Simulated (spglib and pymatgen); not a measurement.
# BaPr2CoS5 in I4/mcm

Space group I4/mcm (No. 140); a = b = 7.927 Å, c = 13.529 Å, α = β = γ = 90.00°

```tsv
atom	site	symmetry	x	y	z
Ba	4a	422	0.0000	0.0000	0.2500
Pr	8h	m.2m	0.1632	0.3368	0.0000
Co	4b	-42m	0.0000	0.5000	0.2500
S	16l	..m	0.3546	0.1454	0.1363
S	4c	4/m..	0.0000	0.0000	0.0000
```

Generate every atomic position in the conventional cell.

36 atoms, in fractional coordinates:

```
atom       x       y       z
----  ------  ------  ------
Ba    0.0000  0.0000  0.2500
Ba    0.0000  0.0000  0.7500
Ba    0.5000  0.5000  0.2500
Ba    0.5000  0.5000  0.7500
Pr    0.1632  0.3368  0.0000
Pr    0.1632  0.6632  0.5000
Pr    0.3368  0.1632  0.5000
Pr    0.3368  0.8368  0.0000
Pr    0.6632  0.1632  0.0000
Pr    0.6632  0.8368  0.5000
Pr    0.8368  0.3368  0.5000
Pr    0.8368  0.6632  0.0000
Co    0.0000  0.5000  0.2500
Co    0.0000  0.5000  0.7500
Co    0.5000  0.0000  0.2500
Co    0.5000  0.0000  0.7500
S     0.1454  0.3546  0.3637
S     0.1454  0.3546  0.6363
S     0.1454  0.6454  0.1363
S     0.1454  0.6454  0.8637
S     0.3546  0.1454  0.1363
S     0.3546  0.1454  0.8637
S     0.3546  0.8546  0.3637
S     0.3546  0.8546  0.6363
S     0.6454  0.1454  0.3637
S     0.6454  0.1454  0.6363
S     0.6454  0.8546  0.1363
S     0.6454  0.8546  0.8637
S     0.8546  0.3546  0.1363
S     0.8546  0.3546  0.8637
S     0.8546  0.6454  0.3637
S     0.8546  0.6454  0.6363
S     0.0000  0.0000  0.0000
S     0.0000  0.0000  0.5000
S     0.5000  0.5000  0.0000
S     0.5000  0.5000  0.5000
```

The structure is the DFT-relaxed one (GGA, GGA+U or r2SCAN) of Materials Project entry mp-16451. Worked out with spglib and pymatgen to 0.01 Å.
